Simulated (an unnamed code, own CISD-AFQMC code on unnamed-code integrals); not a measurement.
CH2O, SMILES `[CH]O` (excited triplet; H–C–O–H torsion 102°) (charge 0, multiplicity 3). This triplet is an excited state, 0.95 eV above the relaxed singlet at the level composite: frozen-core CCSD(T) with HF/cc-pV5Z and the correlation energy extrapolated as X^-3 from cc-pVQZ and cc-pV5Z, plus phaseless AFQMC minus CCSD(T) in cc-pVTZ // PBE0-D3(BJ)/def2-TZVP (unnamed code), with a statistical error of ±0.01 eV.

Cartesian coordinates (Å):
```xyz
4

C      0.5525     0.2758    -0.2387
O     -0.6646     0.2921     0.2863
H      1.3879    -0.2998     0.1636
H     -1.2758    -0.2682    -0.2112
```
Charge 0, spin multiplicity 3.

Frozen-core energies in cc-pVDZ from the unnamed code at a geometry from PBE0-D3(BJ)/def2-TZVP; the HF reference has <S^2> = 2.01 and the T1 diagnostic is 0.020.

```json
[
 {"level": "HF", "energy (Ha)": "-113.78948"},
 {"level": "MP2", "energy (Ha)": "-114.06618"},
 {"level": "CCSD", "energy (Ha)": "-114.08711"},
 {"level": "CCSD(T)", "energy (Ha)": "-114.09377"}
]
```

Task: Estimate the energies of CCSDT, CCSDT(Q), phaseless AFQMC, CISD trial (own CISD-AFQMC code on the unnamed code integrals; ±0.36 mHa) and CCSDTQ, and give each level's difference from CCSDTQ.

Result: 
| level | energy (Ha) | difference from CCSDTQ (mHa) |
|---|---|---|
| MP2 | -114.06618 | 28.76 |
| CCSD | -114.08711 | 7.83 |
| CCSD(T) | -114.09377 | 1.17 |
| CCSDT | -114.09437 | 0.57 |
| CCSDT(Q) | -114.09501 | -0.07 |
| phaseless AFQMC, CISD trial (own CISD-AFQMC code on the unnamed code integrals; ±0.36 mHa) | -114.09516 | -0.22 |
| CCSDTQ | -114.09494 | 0.00 |
